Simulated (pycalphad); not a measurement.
CALPHAD calculation (pycalphad, COST 507 light-alloy database (1999)), 1 atm. The data set is of 1999 and partly superseded. Phase fractions are per mole of atoms.

### Question
Give the equilibrium state of Zn-0.26Sn (at.%) at 550 K.

### Answer
hcp (Zn), fraction 0.998, with 0.12 Sn at.%; liquid, fraction 0.002, with 69.7 Sn at.%.

### Question
Give the equilibrium state of Zn-0.26Sn (at.%) at 300 K.

### Answer
hcp (Zn), fraction 0.997, with <0.01 Sn at.%; bct (Sn), fraction 0.003, with 99.86 Sn at.%.
